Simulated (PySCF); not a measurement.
Gas-phase reaction: CrO3 + 2 ClO = CrO2Cl2 + 3 O

Method: PySCF energies (xtb for GFN2) plus ideal-gas RRHO corrections (1 bar). S°(298 K) at PBE0/def2-TZVP differs from the NASA 1993 table for CrO3 (+11 J/mol/K); whether the harmonic model or the table's entry is off was not settled. † marks an energy on the PBE0/def2-TZVP geometry and frequencies; other levels use their own. 6-31G* has spherical d functions here. Open shells (unrestricted): ClO (multiplicity 2, electronic degeneracy 4), O (multiplicity 3, electronic degeneracy 9); the rest are closed-shell singlets. GFN2 has no spin-polarisation term. Spin-orbit splitting is ignored; it lowers the true energy and changes the entropy of ClO, O. B3LYP is the form with VWN-RPA correlation. The harmonic model lacks anharmonicity and excited electronic states, which grow with temperature; levels with a mode under 35 cm⁻¹ are left out. Strong static correlation: CrO3.

ΔH° and ΔS° at 298 K: B3LYP/6-31G* 311 kJ, 80 J/K; B3LYP/def2-TZVP† 343 kJ, 81 J/K; BLYP/def2-TZVP† 438 kJ, 81 J/K; GFN2-xTB 1075 kJ, 86 J/K; M06-2X/def2-TZVP† 301 kJ, 81 J/K.

Problem. With the heat capacities included, give log10 K (1 bar) at 800, 1000, 1200, 1800, 2000 K from B3LYP/6-31G*, B3LYP/def2-TZVP†, BLYP/def2-TZVP†, GFN2-xTB, M06-2X/def2-TZVP†.

Solution. 
| T (K) | B3LYP/6-31G* | B3LYP/def2-TZVP† | BLYP/def2-TZVP† | GFN2-xTB | M06-2X/def2-TZVP† |
|---|---|---|---|---|---|
| 800 | -15.7 | -17.7 | -24.0 | -65.3 | -15.0 |
| 1000 | -11.5 | -13.1 | -18.1 | -51.1 | -10.9 |
| 1200 | -8.6 | -10.0 | -14.1 | -41.6 | -8.2 |
| 1800 | -3.9 | -4.7 | -7.5 | -25.7 | -3.5 |
| 2000 | -2.9 | -3.7 | -6.2 | -22.5 | -2.6 |
